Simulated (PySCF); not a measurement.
C₂H₃BO₃. Atoms are numbered in the order given.

```xyz
9

O     -1.3133     1.6150     0.0000
C     -0.4240     0.8037     0.0000
C      1.1218     0.9379     0.0000
O      1.2767    -0.5157     0.0000
B     -0.0731    -0.7878     0.0000
O     -0.6313    -2.0121     0.0000
H      1.5599     1.3900     0.9047
H      1.5599     1.3900    -0.9047
H     -1.5987    -1.9891     0.0000
```
Charge 0, spin multiplicity 1.

Geometry: TPSSh-D3(BJ)/def2-SVP. This is a generated structure with no PubChem entry under its InChIKey; it may be hypothetical. One conformer was computed; it need not be the lowest.

Calculation: PBE/def2-TZVP run with PySCF.

Symmetry labels are those of the subgroup Cs that the program uses (full group Cs).

Computed valence orbital energies around the gap with their symmetry:
```csv
orbital,symmetry,energy (eV)
HOMO−7,A',-11.55
HOMO−6,A',-10.75
HOMO−5,A',-9.83
HOMO−4,A",-9.71
HOMO−3,A",-9.52
HOMO−2,A',-8.43
HOMO−1,A",-7.65
HOMO,A',-5.74
LUMO,A",-3.08
LUMO+1,A',-0.36
LUMO+2,A',0.65
LUMO+3,A',0.72
```
